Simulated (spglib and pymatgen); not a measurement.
## Nd3(Al3Ru)4: one structure

Space group P6₃/mmc (No. 194); a = 8.849 Å, b = 8.849 Å, c = 9.642 Å, α = 90.00°, β = 90.00°, γ = 120.00°

```
atom  site  symmetry       x       y       z
----  ----  --------  ------  ------  ------
Nd      6h       mm2  0.1930  0.3860  0.2500
Al      4f       3m.  0.3333  0.6667  0.0028
Al     12k       .m.  0.3249  0.1625  0.0753
Al      6h       mm2  0.5626  0.1251  0.2500
Al      2b      -6m2  0.0000  0.0000  0.2500
Ru      6g     .2/m.  0.5000  0.5000  0.5000
Ru      2a      -3m.  0.0000  0.0000  0.0000
```

Task: Compute the powder pattern for Cu Kα1 radiation (λ = 1.54056 Å).

Result: Simulated powder pattern, Cu Kα1, λ = 1.54056 Å (kinematic, ideal powder, no thermal factors, no anomalous dispersion; the 30 strongest lines at most, above 1 %, up to 2θ = 90°):

| 2θ (°) | I/Imax (%) | hkl |
|---|---|---|
| 14.75 | 29 | (1 0 -1 1) |
| 23.19 | 13 | (2 0 -2 0) |
| 24.99 | 53 | (2 0 -2 1) |
| 29.76 | 100 | (2 0 -2 2) |
| 30.13 | 13 | (1 0 -1 3) |
| 30.84 | 18 | (2 1 -3 0) |
| 36.15 | 31 | (2 1 -3 2) |
| 36.35 | 29 | (3 0 -3 1) |
| 36.46 | 61 | (2 0 -2 3) |
| 37.27 | 37 | (0004) |
| 39.91 | 8.9 | (3 0 -3 2) |
| 40.75 | 85 | (2 2 -4 0) |
| 44.36 | 11 | (2 0 -2 4) |
| 45.05 | 8.3 | (2 2 -4 2) |
| 45.31 | 13 | (3 0 -3 3) |
| 49.13 | 8.0 | (2 1 -3 4) |
| 51.27 | 18 | (4 0 -4 2) |
| 52.89 | 11 | (3 2 -5 1) |
| 55.82 | 8.2 | (4 0 -4 3) |
| 56.41 | 38 | (2 2 -4 4) |
| 59.92 | 11 | (3 2 -5 3) |
| 60.06 | 6.8 | (3 0 -3 5) |
| 62.64 | 18 | (2 0 -2 6) |
| 63.65 | 11 | (5 0 -5 2) |
| 66.48 | 6.2 | (2 1 -3 6) |
| 67.47 | 17 | (4 2 -6 2) |
| 71.37 | 6.0 | (4 2 -6 3) |
| 74.18 | 7.9 | (6 0 -6 0) |
| 77.46 | 8.7 | (4 0 -4 6) |
| 78.51 | 6.6 | (5 2 -7 1) |

Structure: Materials Project mp-1209944, relaxed with DFT. Analysis: spglib and pymatgen, 0.01 Å.
